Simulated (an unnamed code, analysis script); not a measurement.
# Calculated records

### YCo5: how near to magnetism

Symmetry: P6/mmm, No. 191, hexagonal system. Conventional cell: a = 4.942 Å, b = 4.942 Å, c = 3.976 Å, α = 90.00°, β = 90.00°, γ = 120.00°. Nearest to Y lie 18 Co at 2.85 to 3.17 Å. Nearest to Co lie 9 Co at 2.45 to 2.85 Å and 3 Y at 2.85 Å. Co has 8 Co at 2.45 to 2.47 Å and 4 Y at 3.17 Å nearest. Farther neighbours are not listed.

- method: PBE, PAW set soft_1; collinear runs at fixed total moment and in a field on the spins (and 4 further levels or steps)
- program: the unnamed code and analysis script 1
- settings of one run: cutoff 420 eV, 9×9×10 k-mesh, Fermi-Dirac occupations, smearing width 0.05 eV
- notes: The program’s warnings: seeded moment not kept. In doubt: the program’s search for lower states was switched off, so a lower magnetic state than those reached may exist.
- state of the free run: ferromagnetic
- net moment of the free run: 7.16 μB
- energy of the free run from the state without spin: -818 meV a cell
- lowest of the fixed moments tried: M = 7.242 μB, -818 meV
- dM/dB between 0 and 300 T: 0.281 μB a cell per 1000 T

At this level the system is magnetic: the free run keeps 1.60 μB on the largest site. No other order was typed. Among the fixed moments, E(M) falls 818 meV below the state without spin and is lowest near 7.242 μB on this grid.

Wall times in the study that this comes from, which may hold more runs than are used here (unnamed code, YCo5, 6 atoms, cutoff 420 eV), on shared hosts:

| run | level | k-mesh | hardware | runs | wall time |
| --- | --- | --- | --- | --- | --- |
| SCF | PBE, spin-polarised | 8×8×8 | 2 threads of Intel Xeon at 2.50GHz (Skylake/Cascade Lake) | 1 | 1.8 min |
| SCF, from a saved state | PBE, spin-polarised | 9×9×10 | 2 threads of Intel Xeon at 2.50GHz (Skylake/Cascade Lake) | 1 | 1.8 min |
| SCF | PBE | 9×9×10 | 1 thread of Intel Xeon at 2.50GHz (Skylake/Cascade Lake) | 2 | 51 to 57 s each |
| SCF | PBE, spin-polarised | 9×9×10 | 1 thread of Intel Xeon at 2.50GHz (Skylake/Cascade Lake) | 13 | 2 to 3.2 min each |

Each time is that of one step. Some steps read the files of earlier runs, which need not all be listed here.

[Hosts, paths, dates, database ids (printed as entryN), source tags and the programs' standing remarks are cut or masked in the printed files.]
